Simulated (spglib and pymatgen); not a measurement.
Space group P6₂22 (No. 180); a = 5.242 Å, b = 5.242 Å, c = 7.928 Å, α = 90.00°, β = 90.00°, γ = 120.00°

| atom | site | symmetry | x | y | z |
|---|---|---|---|---|---|
| Lu | 3d | 222 | 0.5000 | 0.0000 | 0.5000 |
| B | 3c | 222 | 0.5000 | 0.0000 | 0.0000 |
| Pt | 6j | ..2 | 0.3039 | 0.1519 | 0.1667 |

Problem. How many optical modes are there at Γ, of which symmetry, and which show in IR and Raman spectra?

Solution. Point group 622, 12 atoms in the primitive cell, 36 modes. Γ = A1 + 4A2 + 4B1 + 3B2 + 7E1 + 5E2. Acoustic: A2 + E1. IR active: 3A2 + 6E1. Raman active: A1 + 6E1 + 5E2. Silent: 4B1 + 3B2. (Labels as in phonopy's character tables, standard setting.)

Structure: Materials Project mp-1095320, relaxed with DFT. Analysis: spglib and pymatgen, 0.01 Å.
